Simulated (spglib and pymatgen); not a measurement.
```
RbMgAlF6
1.0
   -3.55533     3.61048     5.05403
    3.55533    -3.61048     5.05403
    3.55533     3.61048    -5.05403
Rb Mg Al F
2 2 2 12
Direct
  0.61913   0.86913   0.75000
  0.38087   0.13087   0.25000
  0.50000   0.50000   0.00000
  0.00000   0.50000   0.50000
  0.00000   0.50000   0.00000
  0.00000   0.00000   0.50000
  0.05275   0.80275   0.25000
  0.94725   0.19725   0.75000
  0.66889   0.41889   0.25000
  0.33111   0.58111   0.75000
  0.05662   0.83340   0.63356
  0.94338   0.16660   0.36644
  0.69984   0.42306   0.86644
  0.30016   0.57694   0.13356
  0.94338   0.57694   0.77678
  0.05662   0.42306   0.22322
  0.30016   0.16660   0.72322
  0.69984   0.83340   0.27678
```

Determine the space group and list the independent atoms.

Orthorhombic, point group mmm, Pearson symbol oI36; the primitive cell holds 18 atoms. Sites, in one of the equivalent choices of origin:

Space group Imma (No. 74); a = 7.111 Å, b = 7.221 Å, c = 10.108 Å, α = β = γ = 90.00°

| atom | site | symmetry | x | y | z |
|---|---|---|---|---|---|
| Rb | 4e | mm2 | 0.0000 | 0.2500 | 0.1309 |
| Mg | 4b | 2/m.. | 0.0000 | 0.0000 | 0.5000 |
| Al | 4d | .2/m. | 0.2500 | 0.2500 | 0.7500 |
| F | 4e | mm2 | 0.0000 | 0.7500 | 0.1972 |
| F | 4e | mm2 | 0.0000 | 0.2500 | 0.4189 |
| F | 16j | 1 | 0.2052 | 0.0716 | 0.6282 |

Structure: Materials Project mp-1219581, relaxed with DFT. Worked out with spglib and pymatgen to 0.01 Å.
